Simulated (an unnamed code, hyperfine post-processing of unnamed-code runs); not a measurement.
# A contact shift by hand: 23Na in Na3FeSiCO7

A spin-polarised calculation (DFT, PBEsol+U, plane-wave PAW, default files (PAW set soft_2), collinear spin, scalar-relativistic; the unnamed code) with all Fe moments parallel (S = 2.5 each) puts a spin density ρ↑ − ρ↓ of 0.03244 e/Å³, counted along the moments, at one Na nucleus (4 Fe through links of 132° (2), 164° (1) and 180° (1)). Take g = 2, spin-only moments and Θ = 0 K (a pure Curie law); γ/2π of 23Na is 11.2688 MHz/T.

**Task.** Find the contact field, the hyperfine constant and the contact shift at 320 K and 290 K, supposing that the crystal is a paramagnet with these local moments at both.

1. A spin density ρ_s carries a moment density μB ρ_s, and the contact field is B_c = (2μ₀/3) μB ρ_s. For 1 e/Å³ that is 7.769 T, so B_c = 0.252 T.

2. With H = A S·I summed over the ions, A = γB_c/(2πS) = 11.2688 × 0.252 / 2.5 = 1.14 MHz.

3. In a field B0 the paramagnet reaches only a fraction of saturation, M/M_sat = g μB (S + 1) B0 / [3 k_B (T − Θ)]. At 320 K this is 4.8979e-03 per tesla, or 2.30 % at 4.7 T.

4. The shift is that fraction of B_c over B0, so B0 drops out: δ = 0.252 × 4.8979e-03 × 10⁶ = 1230 ppm at 320 K.

5. At 290 K it scales by (320 − Θ)/(290 − Θ) = 1.103, to 1360 ppm.

6. The sign says that the spin at the nucleus is parallel to the Fe moments, as where half-filled orbitals delocalise onto the site. Over this level and the 2 others of the session's ladder with the same moment and an open gap (any hybrids aside), the field runs from 0.209 to 0.252 T. Spin flips in this cell gave a rough Θ of -37 K, not relied on, which would scale the first shift by 0.90. Orbital and pseudocontact parts are not included.

Wall times in the study that this comes from, which may hold more runs than are used here (unnamed code, Na3FeSiCO7, 26 atoms), all on 4 threads of Arm Neoverse V2, shared host:

| run | level | k-mesh | cutoff | runs | wall time |
| --- | --- | --- | --- | --- | --- |
| relaxation of atoms and fields at the nuclei | PBEsol+U, spin-polarised | 4×3×2 | 420 eV | 1 | 92 s |
| SCF and fields at the nuclei | PBEsol+U, spin-polarised | 4×3×3 | 420 eV | 2 | 38 to 57 s each |
| SCF and fields at the nuclei | r2SCAN, spin-polarised | 4×3×3 | 500 eV | 1 | 62 s |
| SCF and fields at the nuclei | r2SCAN+U, spin-polarised | 4×3×3 | 500 eV | 1 | 61 s |

[Hosts, paths, dates, database ids (printed as entryN), source tags and the programs' standing remarks are cut or masked in the printed files.]
